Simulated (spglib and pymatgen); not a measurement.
## LuCuS2 in P2₁2₁2₁

```cif
data_Cu4Lu4S8
_chemical_formula_sum 'Lu4 Cu4 S8'
_space_group_name_H-M_alt 'P212121'
_space_group_IT_number 19
_space_group_name_Hall 'P 2ac 2ab'
_cell_length_a 3.93200
_cell_length_b 6.19623
_cell_length_c 13.18208
_cell_angle_alpha 90.000
_cell_angle_beta 90.000
_cell_angle_gamma 90.000
loop_
_atom_site_label
_atom_site_type_symbol
_atom_site_symmetry_multiplicity
_atom_site_Wyckoff_symbol
_atom_site_fract_x
_atom_site_fract_y
_atom_site_fract_z
_atom_site_occupancy
Lu1 Lu 4 a 0.21794 0.24619 0.13421 1
Cu1 Cu 4 a 0.20650 0.15176 0.44364 1
S1 S 4 a 0.22175 0.01903 0.79274 1
S2 S 4 a 0.71599 0.01566 0.03997 1
```

Q: Decompose the zone-centre vibrations into irreducible representations and say which are IR or Raman active.

A: Point group 222, 16 atoms in the primitive cell, 48 modes. Γ = 12A + 12B1 + 12B2 + 12B3. Acoustic: B1 + B2 + B3. IR active: 11B1 + 11B2 + 11B3. Raman active: 12A + 11B1 + 11B2 + 11B3. Silent: none. (Labels as in phonopy's character tables, standard setting.)

Coordinates from mp-1105845 of the Materials Project (computed, not measured). By spglib and pymatgen, symprec 0.01 Å.
